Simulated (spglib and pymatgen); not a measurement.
## Rb3FeO3: a form to analyse

```
Rb3FeO3
1.0
    3.71313    -5.73309     0.00000
    3.71313     5.73309     0.00000
   -1.65569     0.00000     6.58067
Rb Fe O
6 2 6
Direct
  0.26468   0.73533   0.50000
  0.73533   0.26468   0.50000
  0.18858   0.81142   0.00000
  0.81142   0.18858   0.00000
  0.62582   0.62582   0.84695
  0.37418   0.37418   0.15305
  0.83835   0.83835   0.35605
  0.16165   0.16165   0.64395
  0.90192   0.90192   0.65230
  0.09808   0.09808   0.34770
  0.41590   0.15070   0.76510
  0.58410   0.84930   0.23490
  0.15070   0.41590   0.76510
  0.84930   0.58410   0.23490
```

Task: Compute the reciprocal basis b1, b2, b3 (a_i·b_j = 2π δ_ij).

Result: rows in 1/Å:
```
 0.8461  -0.5480   0.2129
 0.8461   0.5480   0.2129
 0.0000   0.0000   0.9548
```

Zone volume 0.8853 Å⁻³.

Task: Reduce the Γ-centred 7×7×7 Monkhorst–Pack mesh by symmetry and time reversal: how many points are left?

Result: 100 of 343.

Structure: Materials Project mp-555287, relaxed with DFT. By spglib and pymatgen, symprec 0.01 Å.
